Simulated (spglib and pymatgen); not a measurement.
Space group Cmcm (No. 63); a = 4.191 Å, b = 13.745 Å, c = 5.688 Å, α = β = γ = 90.00°

```tsv
atom	site	symmetry	x	y	z
Ba	4c	m2m	0.0000	0.6372	0.2500
Mg	4c	m2m	0.0000	0.0959	0.7500
H	8f	m..	0.0000	0.1887	0.5091
H	4c	m2m	0.0000	0.4160	0.2500
H	4a	2/m..	0.0000	0.0000	0.0000
```

### Question
Decompose the zone-centre vibrations into irreducible representations and say which are IR or Raman active.

### Answer
Point group mmm, 12 atoms in the primitive cell, 36 modes. Γ = 5Ag + 4B1g + B2g + 5B3g + 2Au + 7B1u + 7B2u + 5B3u. Acoustic: B1u + B2u + B3u. IR active: 6B1u + 6B2u + 4B3u. Raman active: 5Ag + 4B1g + B2g + 5B3g. Silent: 2Au. (Labels as in phonopy's character tables, standard setting.)

Coordinates from mp-643718 of the Materials Project (computed, not measured). By spglib and pymatgen, symprec 0.01 Å.
